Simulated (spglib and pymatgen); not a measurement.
Here is the system:

```cif
data_H3CaPd
_chemical_formula_sum 'Ca1 H3 Pd1'
_space_group_name_H-M_alt 'P 1'
_space_group_IT_number 1
_cell_length_a 3.70672
_cell_length_b 3.70672
_cell_length_c 3.70672
_cell_angle_alpha 90.000
_cell_angle_beta 90.000
_cell_angle_gamma 90.000
loop_
_space_group_symop_operation_xyz
  'x, y, z'
loop_
_atom_site_label
_atom_site_type_symbol
_atom_site_fract_x
_atom_site_fract_y
_atom_site_fract_z
_atom_site_occupancy
Ca1 Ca 0.50000 0.50000 0.50000 1
H1 H 0.50000 0.00000 0.00000 1
H2 H 0.00000 0.50000 0.00000 1
H3 H 0.00000 0.00000 0.50000 1
Pd1 Pd 0.00000 0.00000 0.00000 1
```

**Question.** Determine the space group and list the independent atoms.

**Answer.** Cubic, point group m-3m, Pearson symbol cP5, cubic perovskite structure; the primitive cell holds 5 atoms. Sites, in one of the equivalent choices of origin:

Space group Pm-3m (No. 221); a = b = c = 3.7067 Å, α = β = γ = 90.00°

| atom | site | symmetry | x | y | z |
|---|---|---|---|---|---|
| Ca | 1b | m-3m | 0.5000 | 0.5000 | 0.5000 |
| H | 3d | 4/mm.m | 0.0000 | 0.0000 | 0.5000 |
| Pd | 1a | m-3m | 0.0000 | 0.0000 | 0.0000 |

The structure is the DFT-relaxed one (GGA, GGA+U or r2SCAN) of Materials Project entry mp-1207169. Worked out with spglib and pymatgen to 0.01 Å.
